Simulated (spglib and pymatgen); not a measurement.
Simulated powder pattern, Co Kα, λ = 1.79026 Å (kinematic, ideal powder, no thermal factors, no anomalous dispersion; the 14 strongest lines at most, above 1 %, up to 2θ = 90°):

| 2θ (°) | I/Imax (%) |
|---|---|
| 33.10 | 76 |
| 33.48 | 75 |
| 36.96 | 69 |
| 37.09 | 67 |
| 41.49 | 100 |
| 41.84 | 47 |
| 42.03 | 36 |
| 42.12 | 46 |
| 42.46 | 94 |
| 42.49 | 31 |
| 58.29 | 30 |
| 58.38 | 29 |
| 69.47 | 40 |
| 70.36 | 39 |

Problem. Which structure gives this pattern?
A) Nd2SO2, P-3m1 (No. 164), a = b = 3.9687 Å, c = 6.8277 Å, α = β = 90.00°, γ = 120.00°
B) Nd(CuO2)2, C2/c (No. 15), a = 8.1037 Å, b = 9.6851 Å, c = 5.7447 Å, α = γ = 90.00°, β = 134.04°
C) RbNdO2, R-3m, hexagonal axes (No. 166), a = b = 3.6439 Å, c = 19.6670 Å, α = β = 90.00°, γ = 120.00°
D) Nd2SbO2, I4/mmm (No. 139), a = b = 3.9819 Å, c = 13.7689 Å, α = β = γ = 90.00°

Solution. B, Nd(CuO2)2, C2/c (No. 15), a = 8.1037 Å, b = 9.6851 Å, c = 5.7447 Å, α = γ = 90.00°, β = 134.04°

Other candidates: RbNdO2, DFT-relaxed, Materials Project mp-7973; Nd2SO2, DFT-relaxed, Materials Project mp-3211; Nd2SbO2, DFT-relaxed, Materials Project mp-1220313.

The structure is the DFT-relaxed one (GGA, GGA+U or r2SCAN) of Materials Project entry mp-4371. Worked out with spglib and pymatgen to 0.01 Å.
